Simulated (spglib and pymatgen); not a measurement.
A powder of LaAsRh is tetragonal.

Simulated powder pattern, Co Kα, λ = 1.79026 Å (kinematic, ideal powder, no thermal factors, no anomalous dispersion; the 18 strongest lines at most, above 1 %, up to 2θ = 90°):

```tsv
2θ (°)	I/Imax (%)
25.56	2.7
27.69	2.5
32.34	26
37.82	100
43.09	57
50.42	43
55.88	1.6
56.05	27
58.49	1.3
61.18	8.7
68.44	29
70.76	3.2
74.08	14
78.71	21
83.15	1.9
84.10	9.9
86.31	20
89.73	7.6
```

**Question.** What lattice and cell parameters give these lines?

**Answer.** Centring I, a = b = 4.2032 Å, c = 14.9619 Å, α = β = γ = 90.00°. Lines: 25.56° (101), 27.69° (004), 32.34° (103), 37.82° (112), 43.09° (105), 50.42° (200), 55.88° (116), 56.05° (107), 58.49° (204), 61.18° (213), 68.44° (215), 70.76° (109), 74.08° (220), 78.71° (217), 83.15° (303), 84.10° (1 1 10), 86.31° (312), 89.73° (305). The structure behind the pattern has space group I4₁md (No. 109); the lines alone need not fix it.

The structure is the DFT-relaxed one (GGA, GGA+U or r2SCAN) of Materials Project entry mp-10956. Worked out with spglib and pymatgen to 0.01 Å.
